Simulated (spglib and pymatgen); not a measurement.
## Nb$_{4}$NiS$_{8}$ structure problem

A powder of Nb4NiS8 is hexagonal.

Simulated powder pattern, Cu Kα, λ = 1.54184 Å (kinematic, ideal powder, no thermal factors, no anomalous dispersion; the 18 strongest lines at most, above 1 %, up to 2θ = 90°):

```csv
2θ (°),I/Imax (%)
14.77,70
15.24,9.6
21.28,8.4
30.76,39
31.67,19
34.28,63
38.28,14
43.35,100
45.35,6.2
54.69,36
55.80,12
56.98,11
61.87,8.0
66.16,8.6
70.68,7.3
72.23,20
73.70,8.3
87.16,19
```

### Question
Index the lines and give the lattice centring and cell parameters.

### Answer
Centring P, a = 6.713 Å, b = 6.713 Å, c = 11.998 Å, α = 90.00°, β = 90.00°, γ = 120.00°. Lines: 14.77° (0002), 15.24° (1 0 -1 0), 21.28° (1 0 -1 2), 30.76° (2 0 -2 0), 31.67° (2 0 -2 1), 34.28° (2 0 -2 2), 38.28° (2 0 -2 3), 43.35° (2 0 -2 4), 45.35° (0006), 54.69° (2 2 -4 0), 55.80° (2 0 -2 6), 56.98° (2 2 -4 2), 61.87° (0008), 66.16° (4 0 -4 2), 70.68° (2 0 -2 8), 72.23° (4 0 -4 4), 73.70° (2 2 -4 6), 87.16° (2 2 -4 8). The structure behind the pattern has space group P6₃/mmc (No. 194); the lines alone need not fix it.

The structure is the DFT-relaxed one (GGA, GGA+U or r2SCAN) of Materials Project entry mp-1192540. Analysis: spglib and pymatgen, 0.01 Å.
